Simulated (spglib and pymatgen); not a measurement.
HoBrO: tetragonal, a = 3.8067 Å, b = 3.8067 Å, c = 8.7617 Å, α = 90.00°, β = 90.00°, γ = 90.00°.

Question: Give the spacings of the planes (001) and (121) and the angle between them.

Answer: d(001) = 8.762 Å, d(121) = 1.671 Å, angle between normals 79.0°; both lie in the zone [-2 1 0].

Question: Compute d for (-1 0 2) and (331) and their interplanar angle.

Answer: d(-1 0 2) = 2.873 Å, d(331) = 0.893 Å, angle between normals 117.7°; both lie in the zone [-6 7 -3].

Question: Compute d for (112) and (-1 2 3) and their interplanar angle.

Answer: d(112) = 2.293 Å, d(-1 2 3) = 1.471 Å, angle between normals 60.2°; both lie in the zone [-1 -5 3].

The structure is the DFT-relaxed one (GGA, GGA+U or r2SCAN) of Materials Project entry mp-1178160. Analysis: spglib and pymatgen, 0.01 Å.
